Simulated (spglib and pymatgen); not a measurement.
Space group Pnma (No. 62); a = 9.438 Å, b = 6.933 Å, c = 5.196 Å, α = β = γ = 90.00°

```csv
atom,site,symmetry,x,y,z
Na,4b,-1,0.0000,0.0000,0.5000
Na,4c,.m.,0.1434,0.7500,0.0197
S,4c,.m.,0.1790,0.2500,0.0125
O,4c,.m.,0.3359,0.2500,0.0327
O,4c,.m.,0.1350,0.2500,0.7386
O,8d,1,0.1229,0.0768,0.1404
```

Primitive lattice vectors (Å):
```
9.4383  0.0000  0.0000
0.0000  6.9326  0.0000
0.0000  0.0000  5.1959
```

Q: Compute the reciprocal basis b1, b2, b3 (a_i·b_j = 2π δ_ij).

A: rows in 1/Å:
```
0.6657  0.0000  0.0000
0.0000  0.9063  0.0000
0.0000  0.0000  1.2092
```

Zone volume 0.7296 Å⁻³.

Q: Reduce the Γ-centred 3×4×5 Monkhorst–Pack mesh by symmetry and time reversal: how many points are left?

A: 18 of 60.

Structure: Materials Project mp-505274, relaxed with DFT. Analysis: spglib and pymatgen, 0.01 Å.
